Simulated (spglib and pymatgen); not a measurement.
Simulated powder pattern, Cu Kα1, λ = 1.54056 Å (kinematic, ideal powder, no thermal factors, no anomalous dispersion; the 14 strongest lines at most, above 1 %, up to 2θ = 90°):

```csv
2θ (°),I/Imax (%)
22.68,10
28.17,13
36.46,100
40.26,38
46.31,13
46.70,6.8
55.09,4.3
58.24,13
63.01,20
63.32,2.9
70.69,29
77.46,11
79.30,11
86.98,4.4
```

Q: To which candidate does the pattern belong?
(A) ZrAu, P4/mmm (No. 123), a = b = 3.1657 Å, c = 3.9175 Å, α = β = γ = 90.00°
(B) ZrO2, Fm-3m (No. 225), a = b = c = 5.0902 Å, α = β = γ = 90.00°
(C) Zr5Sn4, P6₃/mcm (No. 193), a = b = 8.8277 Å, c = 5.9551 Å, α = β = 90.00°, γ = 120.00°
(D) PbAu2, Pbcn (No. 60), a = 7.9920 Å, b = 5.6913 Å, c = 11.4300 Å, α = β = γ = 90.00°

A: A, ZrAu, P4/mmm (No. 123), a = b = 3.1657 Å, c = 3.9175 Å, α = β = γ = 90.00°

Other candidates: ZrO2, DFT-relaxed, Materials Project mp-1565; PbAu2, DFT-relaxed, Materials Project mp-1190478; Zr5Sn4, DFT-relaxed, Materials Project mp-543001.

The structure is the DFT-relaxed one (GGA, GGA+U or r2SCAN) of Materials Project entry mp-1215274. By spglib and pymatgen, symprec 0.01 Å.
